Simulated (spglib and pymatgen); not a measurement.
An unreduced description of a crystal follows.

```xyz
16
Lattice="-9.6669 -0.5330 2.9978 -1.9885 10.7706 -3.6563 3.4107 3.5563 -5.0812" Properties=species:S:1:pos:R:3 pbc="T T T"
Ge    -8.3072     8.8117    -2.4486
Ge    -5.3628     6.4015    -2.1590
Ge     0.8554     4.6836    -4.1173
Ge    -7.8557    12.5110    -4.4862
Pd     0.1859    11.2093    -6.8892
Pd    -6.1839     4.1781    -1.2964
Pd   -10.0452     4.2315     1.0790
Pd    -7.9904     6.3740    -1.9822
Pd    -5.3258    12.0602    -5.0635
Pd    -6.6818    10.6464    -3.0434
Pd    -7.5398     2.7643     0.7237
Pd    -1.1701     9.7954    -4.8691
Tm    -2.4380    12.5071    -5.7823
Tm    -4.0579     9.3486    -4.1504
Tm    -3.3983     4.1250    -2.4337
Tm    -1.1091     6.9601    -3.8427
```

Task: Reduce this cell to its standard setting and name the space group.

Result: Orthorhombic, point group mmm, Pearson symbol oP16; the primitive cell holds 16 atoms. Sites, in one of the equivalent choices of origin:

Space group Pnma (No. 62); a = 7.254 Å, b = 7.078 Å, c = 5.532 Å, α = 90.00°, β = 90.00°, γ = 90.00°

```json
[
 {"atom": "Tm", "site": "4c", "symmetry": ".m.", "x": "0.0268", "y": "0.2500", "z": "0.8546"},
 {"atom": "Ge", "site": "4c", "symmetry": ".m.", "x": "0.3802", "y": "0.2500", "z": "0.1428"},
 {"atom": "Pd", "site": "8d", "symmetry": "1", "x": "0.1841", "y": "0.0512", "z": "0.4143"}
]
```

The structure is the DFT-relaxed one (GGA, GGA+U or r2SCAN) of Materials Project entry mp-1189166. Analysis: spglib and pymatgen, 0.01 Å.
